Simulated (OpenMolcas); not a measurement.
# Spin-orbit levels of [TmCl3(H2O)3]

[TmCl3(H2O)3], a model complex in vacuum: octahedral, facial, Tm–Cl 2.57 Å; Tm–H2O 2.20 Å; shape imposed, not necessarily the one it adopts.

```xyz
13

Tm     0.0000     0.0000     0.0000
Cl     2.5680     0.0000     0.0000
O     -2.2040     0.0000     0.0000
H     -2.7878     0.7747     0.0000
H     -2.7878    -0.7747     0.0000
Cl     0.0000     2.5680     0.0000
O      0.0000    -2.2040     0.0000
H      0.0000    -2.7878     0.7747
H      0.0000    -2.7878    -0.7747
Cl     0.0000     0.0000     2.5680
O      0.0000     0.0000    -2.2040
H      0.7747     0.0000    -2.7878
H     -0.7747     0.0000    -2.7878
```

Levels from state-averaged CASSCF(12,7) on the 4f orbitals, ANO-RCC-VDZP on Tm and ANO-RCC-VDZ on Cl, O and ANO-RCC-MB on H, scalar-relativistic DKH2, RICD integrals (OpenMolcas 26.06), with spin-orbit coupling by RASSI and atomic mean-field integrals over 91 states.

| E (cm⁻¹) | states | J | spin-free parts |
|---|---|---|---|
| 0.0 | 1 | 6 | 3H 99 % |
| 19.1 | 1 | 6 | 3H 99 % |
| 84.2 | 2 | 6 | 3H 99 % |
| 103 | 1 | 6 | 3H 99 % |
| 132 | 2 | 6 | 3H 99 % |
| ___ | 1 | 6 | 3H 99 % |
| ___ | 2 | 6 | 3H 99 % |
| 349 | 2 | 6 | 3H 99 % |
| 350 | 1 | 6 | 3H 99 % |
| 6700 | 2 | 4 | 3F 51 %, 1G 36 %, 3H 13 % |
| 6710 | 1 | 4 | 3F 51 %, 1G 36 %, 3H 13 % |
| 6960 | 2 | 4 | 3F 54 %, 1G 34 %, 3H 12 % |
| 6980 | 2 | 4 | 3F 54 %, 1G 34 %, 3H 12 % |
| 6980 | 1 | 4 | 3F 54 %, 1G 34 %, 3H 12 % |
| 7010 | 1 | 4 | 3F 54 %, 1G 34 %, 3H 12 % |
| 8400 | 2 | 5 | 3H 99 % |
| 8450 | 1 | 5 | 3H 100 % |
| 8470 | 2 | 5 | 3H 100 % |
| 8560 | 2 | 5 | 3H 100 % |
| 8570 | 1 | 5 | 3H 100 % |

**Question.** Some entries are withheld; supply them.

**Answer.** 
- row 6, E (cm⁻¹): 199
- row 7, E (cm⁻¹): 309

Ligand-to-metal charge-transfer configurations lie outside the minimal active space. Bond lengths were set by rule and not optimised; energies are vertical at this geometry. CASSCF on this space leaves out dynamic correlation. Lower spins are CI roots on the orbitals of the highest spin (28 singlets).
